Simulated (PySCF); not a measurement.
Gas-phase reaction: 3 AlCH₃ → 3 Al + C₃H₄ (cyclic) + 5 H

Method: PySCF energies (xtb for GFN2) plus ideal-gas RRHO corrections (1 bar). † marks an energy on the PBE0/def2-TZVP geometry and frequencies; other levels use their own. MP2 and CCSD(T) freeze the core. 6-31G* has spherical d functions here. Open shells (unrestricted): Al (multiplicity 2), H (multiplicity 2); the rest are closed-shell singlets. GFN2 has no spin-polarisation term. Spin-orbit splitting is ignored; it lowers the true energy and changes the entropy of Al. B3LYP is the form with VWN-RPA correlation. AlCH₃: computed as isolated molecules; such fragments, hydroxides, amides, oligomers or adducts are transient or little studied in the gas. MP2 isn't extrapolated to the basis-set limit. CCSD(T) isn't extrapolated to the basis-set limit.

```
level              ΔH°(298 K), kJ
-----------------  --------------
B3LYP/6-31G*                 1790
BLYP/def2-TZVP†                 …
CCSD(T)/def2-SVP†            1737
GFN2-xTB                        …
HF/def2-TZVP†                1419
M06-2X/def2-TZVP†            1828
MP2/def2-SVP†                   …
MP2/def2-TZVPP†              1758
PBE/def2-SVP                 1745
PBE0/def2-QZVP†              1771
PBE0/def2-TZVP                  …
```

Problem. Complete the blanks.

Solution. 
- BLYP/def2-TZVP†, ΔH°(298 K), kJ: 1776
- GFN2-xTB, ΔH°(298 K), kJ: 2270
- MP2/def2-SVP†, ΔH°(298 K), kJ: 1680
- PBE0/def2-TZVP, ΔH°(298 K), kJ: 1766
